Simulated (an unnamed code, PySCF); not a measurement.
Gas-phase reaction (SMILES): C[Si](N)(N)N + O (H2O) → N[Si](N)(N)O + C (CH4); water cleaves one Si-C bond, a model of a ligand-exchange step.

Each molecule is optimised on its own at B3LYP-D3(BJ)/def2-TZVP (unnamed code), one conformer each, not searched for the lowest. Correlated levels leave the core frozen unless marked. No spin-orbit coupling. Non-relativistic. Basis-set limits of correlation are two-point, X^-3; Hartree-Fock from the larger set. The bracket is a focal-point correction in the basis named. Thermal terms are rigid-rotor harmonic-oscillator values from B3LYP-D3(BJ) frequencies (unnamed code or PySCF) at 298.15 K and 1 atm. 1 Eh = 627.5095 kcal/mol.

| species | E, RI-MP2/CBS(cc-pV(T+d)Z,cc-pV(Q+d)Z)+[CCSD(T)-MP2]/cc-pV(T+d)Z (unnamed code) (Eh) | E, wB97M-V/def2-TZVPD (unnamed code) (Eh) | H - E (Eh) | G - E (Eh) |
|---|---|---|---|---|
| C[Si](N)(N)N | -496.77836 | -497.37963 | 0.12547 | 0.08448 |
| O (H2O) | -76.37659 | -76.43347 | 0.02495 | 0.00353 |
| N[Si](N)(N)O | -532.73985 | -533.36779 | 0.10285 | 0.06339 |
| C (CH4) | -40.46125 | -40.49098 | 0.04840 | 0.02728 |

Question: Work out ΔE and ΔH, ΔG, ΔS and the equilibrium constant at 298.15 K at the first level, then ΔH at the second.

Answer: 
1. ΔE = [(-532.73985) + (-40.46125)] - [(-496.77836) + (-76.37659)] = -0.04615 Eh = -29.0 kcal/mol at RI-MP2/CBS(cc-pV(T+d)Z,cc-pV(Q+d)Z)+[CCSD(T)-MP2]/cc-pV(T+d)Z.
2. The terms H - E add up to 0.00083 Eh, so ΔH = (-0.04615 + (0.00083))×627.5095 = -28.4 kcal/mol.
3. The terms G - E add up to 0.00266 Eh, so ΔG = -27.3 kcal/mol, and ΔS = (0.00083 - (0.00266))×627509.5/298.15 = -3.9 cal/(mol K).
4. log10 K = -ΔG/(RT ln 10) = 20.0, with RT ln 10 = 1.3642 kcal/mol.
5. At wB97M-V/def2-TZVPD the same steps give ΔE = -28.7 and ΔH = -28.1 kcal/mol, a shift of +0.3 from the first level.
6. These values are not checked against measurement here, since the tables used lack a sound gas-phase enthalpy of formation for at least one species.
